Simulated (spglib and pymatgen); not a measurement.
Space group R-3c, hexagonal axes (No. 167); a = 8.0083 Å, b = 8.0083 Å, c = 20.8787 Å, α = 90.00°, β = 90.00°, γ = 120.00°

| atom | site | symmetry | x | y | z |
|---|---|---|---|---|---|
| Lu | 6b | -3. | 0.0000 | 0.0000 | 0.0000 |
| Al | 36f | 1 | 0.1954 | 0.2054 | 0.1371 |
| Al | 6a | 32 | 0.0000 | 0.0000 | 0.2500 |
| Au | 18e | .2 | 0.3261 | 0.3261 | 0.2500 |

Question: Do the factor-group analysis of the Γ-point phonons.

Answer: Point group -3m, 22 atoms in the primitive cell, 66 modes. Γ = 4A1g + 6A2g + 10Eg + 5A1u + 7A2u + 12Eu. Acoustic: A2u + Eu. IR active: 6A2u + 11Eu. Raman active: 4A1g + 10Eg. Silent: 6A2g + 5A1u. (Labels as in phonopy's character tables, standard setting.)

The structure is the DFT-relaxed one (GGA, GGA+U or r2SCAN) of Materials Project entry mp-16620. (spglib and pymatgen; tolerance 0.01 Å.)
